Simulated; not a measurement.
Space group Fm-3m (No. 225); a = b = c = 4.9039 Å, α = β = γ = 90.00°

```json
[
 {"atom": "Ge", "site": "4a", "symmetry": "m-3m", "x": "0.0000", "y": "0.0000", "z": "0.0000"},
 {"atom": "Ni", "site": "4b", "symmetry": "m-3m", "x": "0.5000", "y": "0.5000", "z": "0.5000"}
]
```

**Question.** Generate every atomic position in the conventional cell.

**Answer.** 8 atoms, in fractional coordinates:

```tsv
atom	x	y	z
Ge	0.0000	0.0000	0.0000
Ge	0.0000	0.5000	0.5000
Ge	0.5000	0.0000	0.5000
Ge	0.5000	0.5000	0.0000
Ni	0.0000	0.0000	0.5000
Ni	0.0000	0.5000	0.0000
Ni	0.5000	0.0000	0.0000
Ni	0.5000	0.5000	0.5000
```

The structure was relaxed: PBE, not spin-polarised, no dispersion term. The cell is a decorated prototype, which may or may not be a known phase. By spglib and pymatgen, symprec 0.01 Å.
